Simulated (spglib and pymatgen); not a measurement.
Space group Pnma (No. 62); a = 15.364 Å, b = 3.117 Å, c = 5.133 Å, α = 90.00°, β = 90.00°, γ = 90.00°

```tsv
atom	site	symmetry	x	y	z
Tc	4c	.m.	0.1503	0.2500	0.1489
P	4c	.m.	0.2067	0.7500	0.4779
P	4c	.m.	0.0125	0.2500	0.3534
P	4c	.m.	0.3816	0.2500	0.3207
```

### Question
How many optical modes are there at Γ, of which symmetry, and which show in IR and Raman spectra?

### Answer
Point group mmm, 16 atoms in the primitive cell, 48 modes. Γ = 8Ag + 4B1g + 8B2g + 4B3g + 4Au + 8B1u + 4B2u + 8B3u. Acoustic: B1u + B2u + B3u. IR active: 7B1u + 3B2u + 7B3u. Raman active: 8Ag + 4B1g + 8B2g + 4B3g. Silent: 4Au. (Labels as in phonopy's character tables, standard setting.)

Structure: Materials Project mp-28029, relaxed with DFT. Analysis: spglib and pymatgen, 0.01 Å.
